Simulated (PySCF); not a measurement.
Constitutional and geometric isomers with formula H6O2Si3. Gas-phase values, no solvent. One relaxed conformer stands for each flexible species; it need not be the lowest. Strings in code marks are SMILES.

A: `[SiH2]1O[Si@H]1[SiH2]O` (H–O–Si–Si torsion 178°, O–Si–Si–Si torsion -139°)
B: `O=[SiH][Si@H]([SiH3])O` (O–Si–Si–Si torsion 119°, Si–Si–O–H torsion -2°)
C: `O1[SiH2]O[SiH2][SiH2]1`
D: `O[SiH]([SiH]=[SiH2])O`
E: `O=[Si](O)[SiH2][SiH3]` (Si–Si–O–H torsion -178°, O–Si–Si–Si torsion -108°)
F: `[SiH2]1[SiH](O)[SiH2]O1` (H–O–Si–Si torsion 44°)

### Question
Rank these by HOMO–LUMO gap (lowest first), as ωB97X-D3(BJ)/def2-TZVP // B3LYP-D3(BJ)/def2-TZVP in PySCF gives it.

### Answer
D (7.74 eV), B (9.50 eV), A (9.78 eV), F (10.07 eV), E (10.67 eV), C (11.53 eV)
